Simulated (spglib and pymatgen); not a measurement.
Space group P2₁/c (No. 14); a = 6.781 Å, b = 7.868 Å, c = 11.082 Å, α = γ = 90.00°, β = 122.37°

```csv
atom,site,symmetry,x,y,z
Ba,4e,1,0.3566,0.8557,0.1050
Ba,4e,1,0.0362,0.0484,0.3181
H,4e,1,0.4277,0.4576,0.1165
H,4e,1,0.1977,0.3503,0.4770
H,4e,1,0.1834,0.2728,0.1198
H,4e,1,0.5383,0.2380,0.0930
O,4e,1,0.2970,0.5051,0.1191
O,4e,1,0.2649,0.3607,0.4175
O,4e,1,0.1144,0.1600,0.1062
O,4e,1,0.6851,0.2954,0.1590
```

Primitive lattice vectors (Å):
```
 6.7809   0.0000   0.0000
 0.0000   7.8680   0.0000
-5.9331   0.0000   9.3605
```

Q: Compute the reciprocal basis b1, b2, b3 (a_i·b_j = 2π δ_ij).

A: rows in 1/Å:
```
0.9266  0.0000  0.5873
0.0000  0.7986  0.0000
0.0000  0.0000  0.6712
```

Zone volume 0.4967 Å⁻³.

Q: Reduce the Γ-centred 8×6×5 Monkhorst–Pack mesh by symmetry and time reversal: how many points are left?

A: 84 of 240.

The structure is the DFT-relaxed one (GGA, GGA+U or r2SCAN) of Materials Project entry mp-626973. (spglib and pymatgen; tolerance 0.01 Å.)
